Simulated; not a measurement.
# Lattice dynamics of CaSe2 (built on the sites of a database entry of BaO2)

Task: relax CaSe2 (built on the sites of a database entry of BaO2), then find its harmonic phonons.

Program: an electronic-structure code. Level of theory: DFT PBE+D3(BJ), scalar-relativistic, plane waves, PAW. Results are calculated unless marked as measured.

This is a report of a sequence of runs, with most program output left out.

The structure was built from a prototype and need not be the compound's stable phase.

### Step 1. Starting point

The structure is tetragonal, space group I4/mmm (No. 139). The conventional cell has a = 3.637 Å, b = 3.637 Å, c = 6.486 Å, α = 90.00°, β = 90.00°, γ = 90.00°. Ca has 10 Se at 2.53 to 2.67 Å nearest. Nearest to Se lie 1 Se at 1.42 Å and 5 Ca at 2.53 to 2.67 Å. Farther neighbours and most contacts between anions are not listed.

As a file:

```cif
data_structure
_symmetry_space_group_name_H-M 'P 1'
_symmetry_Int_Tables_number 1
_cell_length_a 4.1389
_cell_length_b 4.1389
_cell_length_c 4.1389
_cell_angle_alpha 127.869
_cell_angle_beta 127.869
_cell_angle_gamma 76.838
_cell_volume 42.90
loop_
_atom_site_label
_atom_site_type_symbol
_atom_site_fract_x
_atom_site_fract_y
_atom_site_fract_z
_atom_site_occupancy
Ca1 Ca 0.00000 0.00000 0.00000 1
Se2 Se 0.39070 0.39070 0.00000 1
Se3 Se 0.60930 0.60930 0.00000 1
```

### Step 2. Rough relaxation

The start is far from rest, so a relaxation with loose tolerances brings it close first.

input.yaml

```yaml
crystal:
  lattice:
    - [-1.81863, 1.81863, 3.24278]
    - [1.81863, -1.81863, 3.24278]
    - [1.81863, 1.81863, -3.24278]
  atoms:
    - { symbol: Ca, position: [0.0, 0.0, 0.0] }
    - { symbol: Se, position: [0.3907, 0.3907, 0.0] }
    - { symbol: Se, position: [0.6093, 0.6093, 0.0] }
kpoints:
  mp_grid: { grid: [8, 8, 8] }
hamiltonian:
  xc: pbe
  dispersion: d3bj
scf:
  occupations: { method: gaussian, width: 0.1 }
output:
  forces: true
  stress: true
  eigenvalues: true
relax:
  adjacent_minimum: "off"
  f_tol: 0.05
  max_steps: 80
  cell: { stress_tol: 0.5 }
```

Run with:

```
$ dft run input.yaml --threads 4 --pin off --max-ram 7168MiB --backend cpu --events-out ev --progress --plain --runs-dir out
```

The job ended after 44 s (4 threads of Arm Neoverse N1, shared host; peak memory 0.45 GiB; 2.6 min of CPU time).

Step by step:

| step | energy less that of the first step (eV) | largest force component (eV/Å) | pressure (GPa) | volume (Å³) |
| --- | --- | --- | --- | --- |
| 1 | 0.0000 | 96.5326 | 213.10 | 42.90 |
| 2 | -20.4066 | 14.1800 | 89.06 | 44.58 |
| 3 | -23.1369 | 8.0576 | 57.89 | 48.61 |
| 4 | -24.9526 | 3.6309 | 37.59 | 52.26 |
| 5 | -26.0507 | 2.9080 | 21.45 | 58.43 |
| 6 | -26.7096 | 1.4247 | 12.48 | 61.83 |
| 7 | -27.0748 | 0.3460 | 5.84 | 64.78 |
| 8 | -27.2367 | 0.3156 | 3.09 | 66.08 |
| 9 | -27.2746 | 0.1416 | -0.66 | 67.85 |
| 10 | -27.2777 | 0.0099 | 0.06 | 67.55 |
| 11* | -27.5111 | 0.0272 | 3.39 | 67.55 |
| 12 | -27.6136 | 0.0145 | 2.23 | 69.60 |
| 13 | -27.6680 | 0.0220 | 1.19 | 71.98 |
| 14 | -27.6860 | 0.0041 | 0.33 | 74.29 |
| 15 | -27.6880 | 0.0034 | -0.02 | 75.57 |
| 16* | -27.6887 | 0.0032 | -0.02 | 75.57 |

Relaxation steps marked * repeat the geometry before them on a plane-wave basis chosen anew for their cell, so energy and pressure can jump there.

The run keeps the 16 symmetry operations that it works with, so distortions that break them were not tested.

| cell as run | before | after | change |
| --- | --- | --- | --- |
| a (Å) | 4.139 | 5.672 | +37.1 % |
| b (Å) | 4.139 | 5.672 | +37.1 % |
| c (Å) | 4.139 | 5.672 | +37.1 % |
| α (°) | 127.87 | 139.73 | +9.3 % |
| β (°) | 127.87 | 139.73 | +9.3 % |
| γ (°) | 76.84 | 58.26 | -24.2 % |
| volume (Å³/atom) | 14.30 | 25.19 | +76.1 % |

The atoms that moved most (Å, as changes of fractional coordinates times the final cell):

| atom | dx | dy | dz | length |
| --- | --- | --- | --- | --- |
| Se3 | 0.000 | 0.000 | 0.146 | 0.146 |
| Se2 | 0.000 | 0.000 | -0.146 | 0.146 |

Final coordinates:

```
Ca Se
1.0
    -1.95264    1.95264    4.95491
     1.95264   -1.95264    4.95491
     1.95264    1.95264   -4.95491
Ca Se
1 2
Direct
  0.00000 0.00000 0.00000
  0.37598 0.37598 0.00000
  0.62402 0.62402 0.00000
```

This step gave:

| Quantity | Value |
| --- | --- |
| pressure | -0.01515 GPa |
| volume per atom | 25.19 Å³ |
| gap on the k-mesh | 0.1873 eV |
| direct gap on mesh | 0.4094 eV |

In this step the volume went from 14.30 to 25.19 Å³/atom.

### Step 3. Bringing the structure to rest

Harmonic phonons are second derivatives at a point where the forces vanish, and they are wanted at zero stress, so atoms and cell are relaxed first.

input.yaml

```yaml
crystal:
  lattice:
    - [-1.9526432584, 1.9526432584, 4.9549085658]
    - [1.9526432584, -1.9526432584, 4.9549085658]
    - [1.9526432584, 1.9526432584, -4.9549085658]
  atoms:
    - { symbol: Ca, position: [0.0, 0.0, 0.0] }
    - { symbol: Se, position: [0.3759838866, 0.3759838866, 0.0] }
    - { symbol: Se, position: [0.6240161134, 0.6240161134, 0.0] }
kpoints:
  mp_grid: { grid: [12, 12, 12] }
hamiltonian:
  xc: pbe
  dispersion: d3bj
scf:
  occupations: { method: gaussian, width: 0.01 }
output:
  forces: true
  stress: true
  eigenvalues: true
  write_density: true
  write_potential: true
  elf: true
  volumetric_format: npy
relax:
  adjacent_minimum: "off"
  f_tol: 0.005
  max_steps: 80
  cell: { stress_tol: 0.05 }
```

Wall time 23 s (4 threads); peak memory 0.58 GiB; 89 s of CPU time.

Little changed from the start: no atom moved by 0.005 Å and no cell edge by 0.1 %.

Numbers from this step:

```
pressure           : -0.01862 GPa
gap on the k-mesh  : 0.1711 eV
direct gap on mesh : 0.4093 eV
```

Valence density in the ab plane of the cell as run, not the conventional one, at fractional z = 0.000, with atoms of Ca and Se within 0.2 Å of it. It is the smooth field of the valence electrons, not physical close to the nuclei.

Ten steps, logarithmic in the rise over the least value, from '_' (0 e/Å³) to '@' (33 e/Å³), each cell a mean:
```
**++==..____________________--++
==++--..______....__________..--
::::::..____....::....__________
____________..::--==--..________
____________..::++##**--..______
______........::++@@@@**--..____
____....::::....--##@@##==..____
____..::====--::::--++++--::..__
____..::++%%##==::..::::::....__
______::++@@@@##--..........____
______..--##@@%%==::..__________
________..--++++==::..__________
__________..::::::....____......
--..__________......______::--==
++--..____________________::++++
**++--____________________::==**
```
Columns run along a (5.7 Å), rows up along b (5.7 Å). Atoms in or near the plane, at fractional coordinates: Ca at (0.00, 0.00), Se at (0.38, 0.38), Se at (0.62, 0.62).

Electrostatic potential energy in the ab plane of the cell as run, not the conventional one, at fractional z = 0.000, with atoms of Ca and Se within 0.2 Å of it. With pseudopotentials it is smooth inside the atoms' cores, unlike the true potential.

Ten even steps from '0' (-42 eV) to '9' (12 eV), each cell a mean:
```
0037999999999850
1137899999999975
6567899877899998
8888998655689999
9999998667658999
9999998667866899
9998778856775799
9986555775665799
9986676578666899
9997678658888999
9998567757999999
9999856657999889
8999987668998777
5789999889998633
0479999999998510
0058999999998610
```
Columns run along a (5.7 Å; values clipped at the 3rd and 97th percentile), rows up along b (5.7 Å). Atoms in or near the plane, at fractional coordinates: Ca at (0.00, 0.00), Se at (0.38, 0.38), Se at (0.62, 0.62).

ELF in the ab plane of the cell as run, not the conventional one, at fractional z = 0.000, with atoms of Ca and Se within 0.2 Å of it. It is the smooth field of the valence electrons, not physical close to the nuclei.

Ten even steps from '_' (0.02) to '@' (0.85), each cell a mean:
```
@@@@@@==__--++==::..______::%%@@
@@@@@@==__==%%%%##++::______::%%
++##**::__++@@@@@@%%**--..____::
__....____==%%@@@@%%%%##==..____
....::::::--##%%##++**%%##--____
::**%%%%**++++##**::..**%%**::__
..##@@@@@@##******==::++%%%%++..
..++@@@@@@##**********##@@@@##::
__--%%@@%%====******##%%@@@@%%==
__..**%%##--..==****++##%%@@%%++
____--**%%++--==####++--==++==--
______--**%%##%%@@@@**::________
..____..--**%%@@@@@@%%::__::====
##--______--**%%@@@@%%::..**@@@@
@@%%--______..--++##**....##@@@@
@@@@##..________....::..__++@@@@
```
Columns run along a (5.7 Å), rows up along b (5.7 Å). Atoms in or near the plane, at fractional coordinates: Ca at (0.00, 0.00), Se at (0.38, 0.38), Se at (0.62, 0.62).

In this step the volume went from 25.19 to 25.19 Å³/atom.

### Step 4. Relaxing to small forces for the phonons

Phonons need a cell at rest on their own settings, so the relaxation is repeated with tight tolerances on forces and stress on the k mesh and occupations of the first response run.

input.yaml: that of step 3 with these lines changed.

```diff
@@ -20,10 +20,6 @@
   eigenvalues: true
-  write_density: true
-  write_potential: true
-  elf: true
-  volumetric_format: npy
 relax:
   adjacent_minimum: "off"
-  f_tol: 0.005
-  max_steps: 80
-  cell: { stress_tol: 0.05 }
+  f_tol: 0.001
+  max_steps: 60
+  cell: { stress_tol: 0.01 }
```

It took 38 s on 4 threads; peak memory 0.56 GiB.

Little changed from the start: no atom moved by 0.005 Å and no cell edge by 0.1 %.

Numbers from this step:

| Property | Result |
| --- | --- |
| pressure | 1.72e-4 GPa |
| gap on the k-mesh | 0.1676 eV |
| volume per atom | 25.17 Å³ |
| direct gap on mesh | 0.4061 eV |

The largest force component left is 0.096 meV/Å and the pressure is 0.000 GPa, within the tolerances set. The cell now holds 25.17 Å³/atom.

### Step 5. Zone-centre response

The zone centre comes first: it holds the modes that light can see, as far as symmetry allows. No field response is asked.

input.yaml, the sections that differ from step 4:

```yaml
crystal:
  lattice:
    - [-1.9521082189, 1.9521082189, 4.9542337987]
    - [1.9521082189, -1.9521082189, 4.9542337987]
    - [1.9521082189, 1.9521082189, -4.9542337987]
  atoms:
    - { symbol: Ca, position: [0.0, 0.0, 0.0] }
    - { symbol: Se, position: [0.3759413487, 0.3759413487, 0.0] }
    - { symbol: Se, position: [0.6240586513, 0.6240586513, 0.0] }
output:
  eigenvalues: true
phonons:
  method: dfpt
# kpoints, hamiltonian, scf: as in step 4
# relax: removed
```

Run time: 2.8 min. Hardware: 4 threads; peak memory 1.8 GiB.

Numbers from this step:

```
sum-rule residual before enforcement                    : 8.05e-5 eV/Å²
point group                                             : 4/mmm
highest optical mode at the zone centre (no LO-TO term) : 249.3 cm⁻¹
lowest optical zone-centre mode                         : -18.37 cm⁻¹
```

Without the LO-TO term. Patterns of degenerate modes are one choice out of their space. Modes at Γ, with each element's share of the kinetic energy (negative means imaginary):

| mode | frequency (cm⁻¹) | symmetry | Ca % | Se % |
| --- | --- | --- | --- | --- |
| 1 | -18.4 | Eg | 0 | 100 |
| 2 | -18.4 | Eg | 0 | 100 |
| 3 | 0.0 | acoustic | 20 | 80 |
| 4 | 0.0 | acoustic | 20 | 80 |
| 5 | 0.0 | acoustic | 20 | 80 |
| 6 | 145.9 | A2u | 80 | 20 |
| 7 | 164.6 | Eu | 80 | 20 |
| 8 | 164.6 | Eu | 80 | 20 |
| 9 | 249.3 | A1g | 0 | 100 |

Displacements in mode 1 (-18.4 cm⁻¹), the largest set to 1:
```
Ca1  0.00  0.00  0.00
Se2 -0.25 -1.00  0.00
Se3  0.25  1.00  0.00
```

Displacements in mode 9 (249.3 cm⁻¹), the largest set to 1:
```
Ca1  0.00  0.00  0.00
Se2  0.00  0.00 -1.00
Se3  0.00  0.00  1.00
```

Before it was imposed, the acoustic sum rule was missed by 8.0e-5 eV/Å². Small misses are needed for a sound result but don't prove that mesh and cutoff are converged. The lowest optical mode is imaginary, 18.4i cm⁻¹, so the energy falls along it.

### Step 6. The dispersion

Stability and thermal properties need the whole zone. Linear response on a 2×2×2 q mesh gives force constants as far as a supercell of that size would.

input.yaml: that of step 5 with these lines changed.

```diff
@@ -20 +20,10 @@
   method: dfpt
+  qmesh: [2, 2, 2]
+  temperatures: { t_max: 1000, t_step: 50 }
+  qpath:
+    path:
+      - [[0.0, 0.0, 0.0], [0.0, 0.0, 0.5], [0.25, 0.25, 0.25], [0.0, 0.5, 0.0], [0.0, 0.0, 0.0], [0.5, 0.5, -0.5], [0.28881457, 0.71118543, -0.28881457]]
+      - [[-0.28881457, 0.28881457, 0.28881457], [0.0, 0.0, 0.0]]
+      - [[0.0, 0.0, 0.5], [-0.07762914, 0.07762914, 0.5]]
+      - [[0.5, 0.5, -0.07762914], [0.5, 0.5, -0.5]]
+    npoints: 10
```

Wall time 22 min (4 threads); peak memory 4.7 GiB.

Numbers from this step:

| Item | Value |
| --- | --- |
| sum-rule residual before enforcement | 7.80e-5 eV/Å² |
| lowest frequency on the path | -58.30 cm⁻¹ |
| highest frequency on the path or at a solved wavevector | 263.1 cm⁻¹ |
| lowest mode on the q mesh (acoustic modes at Γ apart) | -58.3 cm⁻¹ |

Frequencies (cm⁻¹) solved at each irreducible wavevector; negative means imaginary. Frequencies by wavevector, by row:

| q in reciprocal lattice units | star | mode 1 | mode 2 | mode 3 | mode 4 | mode 5 | mode 6 | mode 7 | mode 8 | mode 9 |
| --- | --- | --- | --- | --- | --- | --- | --- | --- | --- | --- |
| 0 0 0 | 1 | -18.4 | -18.4 | 0 | 0 | 0 | 145.9 | 164.6 | 164.6 | 249.3 |
| 0 0 -0.5 | 2 | 56.8 | 86.8 | 89.3 | 98.9 | 100.6 | 107.8 | 190.4 | 192.9 | 240.9 |
| 0 -0.5 0 | 4 | -58.3 | 61.7 | 67.1 | 71.4 | 129.2 | 133.8 | 159.9 | 211.3 | 263.1 |
| -0.5 -0.5 -0.5 | 1 | -34.5 | -34.5 | 40.3 | 40.3 | 72.3 | 145.6 | 166.3 | 166.3 | 250.1 |

Interpolated from a 2×2×2 q mesh, rough between the solved points, with the LO-TO term (at Γ the limit along the path; where Γ stands inside the path, tables give the limit on arrival). Phonon branches along the path, in cm⁻¹:

| point | branch 1 | branch 2 | branch 3 | branch 4 | branch 5 | branch 6 | branch 7 | branch 8 | branch 9 |
| --- | --- | --- | --- | --- | --- | --- | --- | --- | --- |
| Γ | -18 | -18 | 0 | 0 | 0 | 146 | 165 | 213 | 249 |
| halfway | -30 | 63 | 73 | 74 | 105 | 128 | 190 | 192 | 251 |
| X | 57 | 87 | 89 | 99 | 101 | 108 | 190 | 193 | 241 |
| halfway | 58 | 85 | 86 | 98 | 104 | 108 | 191 | 193 | 241 |
| P | 59 | 83 | 83 | 98 | 107 | 107 | 192 | 192 | 241 |
| halfway | 59 | 66 | 73 | 83 | 108 | 125 | 179 | 202 | 250 |
| N | -58 | 62 | 67 | 71 | 129 | 134 | 160 | 211 | 263 |
| halfway | -46 | -19 | 46 | 76 | 96 | 136 | 164 | 211 | 254 |
| Γ | -18 | -18 | 0 | 0 | 0 | 147 | 165 | 208 | 249 |
| halfway | -47 | -47 | 46 | 46 | 51 | 159 | 166 | 166 | 250 |
| M | -34 | -34 | 40 | 40 | 72 | 146 | 166 | 166 | 250 |
| halfway | -9 | 33 | 62 | 72 | 78 | 135 | 163 | 190 | 251 |
| S | -54 | 63 | 65 | 76 | 123 | 135 | 160 | 209 | 260 |
| jump to S0 | -54 | 63 | 65 | 76 | 123 | 135 | 160 | 209 | 260 |
| halfway | -49 | -28 | 48 | 82 | 106 | 136 | 163 | 214 | 257 |
| Γ | -18 | -18 | 0 | 0 | 0 | 146 | 165 | 213 | 249 |
| jump to X | 57 | 87 | 89 | 99 | 101 | 108 | 190 | 193 | 241 |
| halfway | 58 | 86 | 91 | 93 | 105 | 107 | 190 | 193 | 241 |
| R | 59 | 85 | 86 | 94 | 104 | 109 | 189 | 194 | 242 |
| jump to G′ | 59 | 85 | 86 | 94 | 104 | 109 | 189 | 194 | 242 |
| halfway | 49 | 56 | 68 | 74 | 89 | 126 | 178 | 188 | 250 |
| M | -34 | -34 | 40 | 40 | 72 | 146 | 166 | 166 | 250 |

Tetrahedra on a 18×18×22 mesh, mean over bins of 5 cm-1. Interpolated from a 2×2×2 q mesh, rough between the solved points. The phonon density of states by wavenumber; read off at these points:

wavenumber (cm⁻¹), phonon density of states (1/cm⁻¹/cell) and a bar:
```
      -58     0.0055 ##
      -42     0.0223 #######
      -28     0.0121 ####
      -12     0.0056 ##
        2     0.0051 ##
       18     0.0065 ##
       32     0.0159 #####
       48     0.0375 ############
       62     0.0698 ######################
       78     0.0934 ##############################
       92     0.0280 #########
      112     0.0304 ##########
      128     0.0499 ################
      132     0.0638 ####################
      142     0.0103 ###
      158     0.0009 
      168     0.0467 ###############
      172     0.0328 ###########
      188     0.0326 ##########
      198     0.0445 ##############
      202     0.0370 ############
      218     0.0000 
      232     0.0000 
      248     0.0432 ##############
      252     0.0886 ############################
      262     0.0151 #####
```

The partial phonon density of states has structure finer than the step of the table below, so its rows give means over 10 cm⁻¹, whole bins alone (the curve runs from -68.3 to 281 cm⁻¹). Peaks (cm⁻¹: height): Ca 81.1: 0.0115, 131.6: 0.0350, 164.5: 0.0396, 195.3: 0.0391, 254.5: 0.00998; Se -39.7: 0.0201, 78.9: 0.0790, 103.0: 0.0354, 208.4: 0.0122, 250.1: 0.0710.

Phonopy on the run's constants, 15x15x21 mesh, Gaussian sigma 2.5 cm-1. Interpolated from a 2×2×2 q mesh, rough between the solved points. Table of partial phonon density of states by wavenumber; means over each step; values in 1/cm⁻¹/cell:

| wavenumber (cm⁻¹) | Ca | Se |
| --- | --- | --- |
| -60 | 8.1e-6 | 0.00353 |
| -50 | 2.9e-4 | 0.0118 |
| -40 | 0.00165 | 0.0186 |
| -30 | 0.00141 | 0.0129 |
| -20 | 0.00106 | 0.00837 |
| -10 | 5.3e-4 | 0.00419 |
| 0 | 1.5e-4 | 0.00101 |
| 10 | 4.5e-4 | 0.00323 |
| 20 | 0.00132 | 0.00814 |
| 30 | 0.00211 | 0.0125 |
| 40 | 0.00379 | 0.0233 |
| 50 | 0.00580 | 0.0347 |
| 60 | 0.00828 | 0.0548 |
| 70 | 0.00755 | 0.0676 |
| 80 | 0.0105 | 0.0740 |
| 90 | 0.00664 | 0.0320 |
| 100 | 0.00324 | 0.0283 |
| 110 | 0.00439 | 0.0291 |
| 120 | 0.0144 | 0.0244 |
| 130 | 0.0294 | 0.0227 |
| 140 | 0.0133 | 0.00542 |
| 150 | 0.00286 | 6.6e-4 |
| 160 | 0.0200 | 0.00176 |
| 170 | 0.0332 | 0.00462 |
| 180 | 0.0276 | 0.00429 |
| 190 | 0.0315 | 0.00602 |
| 200 | 0.0322 | 0.00837 |
| 210 | 0.0203 | 0.00919 |
| 220 | 7.2e-4 | 3.8e-4 |
| 230 | 2.0e-7 | 3.2e-5 |
| 240 | 5.6e-4 | 0.0102 |
| 250 | 0.00693 | 0.0537 |
| 260 | 0.00738 | 0.0197 |
| 270 | 3.9e-4 | 6.7e-4 |

Symmetry leaves 4 wavevectors to solve. The lowest mode among them, the acoustic zeros apart, lies at q = (0, -0.5, 0) and is imaginary, 58.3i cm⁻¹, so the energy falls along it.

### Step 7. Isotope substitution, element Ca, natural mass 40.078 amu

An isotope changes the mass and not the force constants, so no new electronic calculation is needed; the shifts show which modes move this element.

The same force constants with the mass of Ca changed from 40.078 to 47.953 u (phonopy, no LO-TO term). Both lists are sorted by frequency; levels can cross, so a row need not hold one and the same mode. Modes under 3 cm⁻¹ are left out. Isotope shifts, by row:

| q | rank | natural mass (cm⁻¹) | changed mass (cm⁻¹) |
| --- | --- | --- | --- |
| 0 0 0 | 1 | -18.37 | -18.37 |
| 0 0 0 | 2 | -18.37 | -18.37 |
| 0 0 0 | 6 | 145.9 | 136 |
| 0 0 0 | 7 | 164.6 | 153.5 |
| 0 0 0 | 8 | 164.6 | 153.5 |
| 0 0 0 | 9 | 249.3 | 249.3 |
| 0 0 -0.5 | 1 | 56.77 | 56.51 |
| 0 0 -0.5 | 2 | 86.83 | 85.37 |
| 0 0 -0.5 | 3 | 89.34 | 87.69 |
| 0 0 -0.5 | 4 | 98.9 | 90.82 |
| 0 0 -0.5 | 5 | 100.6 | 100.6 |
| 0 0 -0.5 | 6 | 107.8 | 107.8 |
| 0 0 -0.5 | 7 | 190.4 | 177.3 |
| 0 0 -0.5 | 8 | 192.9 | 179.4 |
| 0 0 -0.5 | 9 | 240.9 | 240.9 |
| 0 -0.5 0 | 1 | -58.3 | -58.28 |
| 0 -0.5 0 | 2 | 61.68 | 58.67 |
| 0 -0.5 0 | 3 | 67.08 | 67.08 |
| 0 -0.5 0 | 4 | 71.43 | 71.43 |
| 0 -0.5 0 | 5 | 129.2 | 128.4 |
| 0 -0.5 0 | 6 | 133.8 | 129.2 |
| 0 -0.5 0 | 7 | 159.9 | 146.2 |
| 0 -0.5 0 | 8 | 211.3 | 198.8 |
| 0 -0.5 0 | 9 | 263.1 | 255.9 |
| -0.5 -0.5 -0.5 | 1 | -34.47 | -33.89 |
| -0.5 -0.5 -0.5 | 2 | -34.47 | -33.89 |
| -0.5 -0.5 -0.5 | 3 | 40.31 | 40.31 |
| -0.5 -0.5 -0.5 | 4 | 40.31 | 40.31 |
| -0.5 -0.5 -0.5 | 5 | 72.3 | 71.02 |
| -0.5 -0.5 -0.5 | 6 | 145.6 | 135.5 |
| -0.5 -0.5 -0.5 | 7 | 166.3 | 154.7 |
| -0.5 -0.5 -0.5 | 8 | 166.3 | 154.7 |
| -0.5 -0.5 -0.5 | 9 | 250.1 | 250.1 |

A mode of this element alone would shift by -8.58 %. The highest zone-centre frequency without the field goes from 249.3 to 249.3 cm⁻¹ (+0.0 %).

### Step 8. Another isotope, element Se, natural mass 78.971 amu

The same for Se, from 78.97 to 81.92 u.

A mode of this element alone would shift by -1.81 %. The highest zone-centre frequency without the field goes from 249.3 to 244.8 cm⁻¹ (-1.8 %).

### Step 9. Results

| Item | Value |
| --- | --- |
| space group after relaxation (within 0.01 Å) | I4/mmm |
| volume per atom | 25.2 Å³ |
| gap on the k-mesh | 0.168 eV |
| highest optical mode at the zone centre (no LO-TO term) | 249 cm⁻¹ |
| lowest optical zone-centre mode | -18.4 cm⁻¹ |
| lowest mode on the q mesh (acoustic modes at Γ apart) | -58.3 cm⁻¹ |
| highest frequency on the path or at a solved wavevector | 263 cm⁻¹ |
| imaginary modes on the 2×2×2 q mesh | yes |

What this shows: Modes are clearly imaginary (beyond 10i cm⁻¹) at 3 of the 4 irreducible wavevectors, most at q = (0, -0.5, 0) (58.3i cm⁻¹), so this structure is not a minimum of the energy. Without the field, the optical modes at Γ span -18 to 249 cm⁻¹ (negative means imaginary). The highest mode in this list at Γ, 249.3 cm⁻¹, is mostly motion of Se (100 % of the kinetic energy). The q mesh stands for a supercell only 7.8 Å across, so branches between the solved wavevectors are rough. The program warns that the interpolation holds no quadrupole term, so branches close to Γ can be off in this crystal. In the phonons the program treats the change of the C6 weights of the dispersion term with coordination only in part. The starting cell was built on a prototype and not taken from a measurement, so the phase need not exist. These are harmonic frequencies at zero temperature: anharmonic shifts, linewidths and thermal expansion are left out.

[Logs are printed without paths, hosts, clocks, repeated set-up lines and the standing remarks that a program may print on its own settings, such as how far it seeks lower states.]

[Hosts, paths, dates, database ids (printed as entryN), source tags and the programs' standing remarks are cut or masked in the printed files.]
